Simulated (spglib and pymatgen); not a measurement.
Space group P6₃/mmc (No. 194); a = b = 3.787 Å, c = 12.682 Å, α = β = 90.00°, γ = 120.00°

```json
[
 {"atom": "Hf", "site": "4f", "symmetry": "3m.", "x": "0.3333", "y": "0.6667", "z": "0.1169"},
 {"atom": "As", "site": "2d", "symmetry": "-6m2", "x": "0.6667", "y": "0.3333", "z": "0.2500"},
 {"atom": "As", "site": "2a", "symmetry": "-3m.", "x": "0.0000", "y": "0.0000", "z": "0.0000"}
]
```

Question: List the strongest reflections for Cu Kα radiation (λ = 1.54184 Å).

Answer: Simulated powder pattern, Cu Kα, λ = 1.54184 Å (kinematic, ideal powder, no thermal factors, no anomalous dispersion; the 30 strongest lines at most, above 1 %, up to 2θ = 90°):

```csv
2θ (°),d (Å),I/Imax (%),hkl
13.97,6.341,1.8,(0002)
27.19,3.279,18,(1 0 -1 0)
28.11,3.175,33,(1 0 -1 1)
28.14,3.171,11,(0004)
30.69,2.913,13,(1 0 -1 2)
34.62,2.591,100,(1 0 -1 3)
39.54,2.279,32,(1 0 -1 4)
45.19,2.006,24,(1 0 -1 5)
48.05,1.893,53,(1 1 -2 0)
51.43,1.777,9.3,(1 0 -1 6)
56.09,1.640,2.6,(2 0 -2 0)
56.60,1.626,5.1,(2 0 -2 1)
56.62,1.626,10,(1 1 -2 4)
58.11,1.587,2.1,(2 0 -2 2)
58.17,1.586,11,(1 0 -1 7)
58.20,1.585,8.9,(0008)
60.57,1.529,20,(2 0 -2 3)
63.92,1.456,8.0,(2 0 -2 4)
65.39,1.427,2.7,(1 0 -1 8)
66.27,1.410,1.8,(1 1 -2 6)
68.09,1.377,7.2,(2 0 -2 5)
73.03,1.296,3.3,(2 0 -2 6)
76.92,1.239,2.1,(2 1 -3 0)
77.35,1.234,4.3,(2 1 -3 1)
78.71,1.216,4.7,(2 0 -2 7)
78.73,1.215,22,(1 1 -2 8)
80.80,1.189,18,(2 1 -3 3)
83.80,1.154,7.7,(2 1 -3 4)
87.62,1.114,7.6,(2 1 -3 5)
89.70,1.093,9.5,(3 0 -3 0)
```

The structure is the DFT-relaxed one (GGA, GGA+U or r2SCAN) of Materials Project entry mp-9954. By spglib and pymatgen, symprec 0.01 Å.
